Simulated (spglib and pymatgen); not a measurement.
Space group Fd-3m, origin choice 1 (No. 227); a = 10.2417 Å, b = 10.2417 Å, c = 10.2417 Å, α = 90.00°, β = 90.00°, γ = 90.00°

```
atom  site  symmetry       x       y       z
----  ----  --------  ------  ------  ------
Tl     16c      .-3m  0.1250  0.1250  0.1250
Ru     16d      .-3m  0.6250  0.6250  0.6250
O       8a      -43m  0.0000  0.0000  0.0000
O      48f      2.mm  0.0000  0.0000  0.3004
```

Question: With the formal charges Tl +3, Ru +4, O -2, give the electrostatic site potentials and the Ewald energy per formula unit.

Answer: Ewald energy -438.65 eV per Tl2Ru2O7 (-42324 kJ/mol). Potentials: Tl (16c) -29.97 V, Ru (16d) -45.76 V, O (8a) 23.60 V, O (48f) 23.68 V (zero of potential: the cell average). This is the point-charge term alone, without repulsion, polarisation or covalency.

The structure is the DFT-relaxed one (GGA, GGA+U or r2SCAN) of Materials Project entry mp-22094. Analysis: spglib and pymatgen, 0.01 Å.
